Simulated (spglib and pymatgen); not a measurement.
**TbP in Fm-3m**

Space group Fm-3m (No. 225); a = b = c = 5.697 Å, α = β = γ = 90.00°

```tsv
atom	site	symmetry	x	y	z
Tb	4b	m-3m	0.5000	0.5000	0.5000
P	4a	m-3m	0.0000	0.0000	0.0000
```

Problem. Generate every atomic position in the conventional cell.

Solution. 8 atoms, in fractional coordinates:

```csv
atom,x,y,z
Tb,0.0000,0.0000,0.5000
Tb,0.0000,0.5000,0.0000
Tb,0.5000,0.0000,0.0000
Tb,0.5000,0.5000,0.5000
P,0.0000,0.0000,0.0000
P,0.0000,0.5000,0.5000
P,0.5000,0.0000,0.5000
P,0.5000,0.5000,0.0000
```

Structure: Materials Project mp-645, relaxed with DFT. Worked out with spglib and pymatgen to 0.01 Å.
